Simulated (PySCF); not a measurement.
Gas-phase reaction: 3 CH3CHO (ethanal) ⇌ HCOOH + C4H10 (isobutane) + CO

Computed with PySCF and rigid-rotor harmonic-oscillator thermochemistry at 1 bar. Table values come from the NASA 1993 polynomials. † marks an energy on the PBE0/def2-TZVP geometry and frequencies. All species are closed-shell singlets.

PBE/def2-TZVP† gives ΔH°(298 K) = -80.3 kJ.

Task: What does M06-2X/def2-TZVP† give, and where does the table lie?

Result: M06-2X/def2-TZVP†: -125.7 kJ. Table: -125.5 kJ.
